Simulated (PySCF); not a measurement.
Gas-phase reaction: 2 (CH3)2S → 2 SH + C4H10 (isobutane)

Energies from PySCF, thermal terms from the rigid-rotor harmonic-oscillator model, ideal gas at 1 bar. † marks an energy on the PBE0/def2-TZVP geometry and frequencies; other levels use their own. MP2 and CCSD(T) freeze the core. 6-31G* has spherical d functions here. Open shells (unrestricted): SH (multiplicity 2); the rest are closed-shell singlets. Spin-orbit splitting is ignored; it lowers the true energy and changes the entropy of SH. B3LYP is the form with VWN-RPA correlation. MP2 isn't extrapolated to the basis-set limit. CCSD(T) isn't extrapolated to the basis-set limit.

```tsv
level	ΔH°(298 K), kJ
B3LYP/6-31G*	217
B3LYP/def2-TZVP†	(withheld)
BLYP/def2-TZVP†	(withheld)
CCSD(T)/def2-SVP†	152
MP2/def2-SVP†	168
MP2/def2-TZVPP†	232
PBE/def2-TZVP†	251
PBE0/def2-SVP†	(withheld)
PBE0/def2-TZVP	235
ωB97M-V/def2-TZVP†	(withheld)
ωB97X-V/def2-TZVP†	235
```

Problem. Complete the blanks.

Solution. 
- B3LYP/def2-TZVP†, ΔH°(298 K), kJ: 214
- BLYP/def2-TZVP†, ΔH°(298 K), kJ: 218
- PBE0/def2-SVP†, ΔH°(298 K), kJ: 204
- ωB97M-V/def2-TZVP†, ΔH°(298 K), kJ: 237
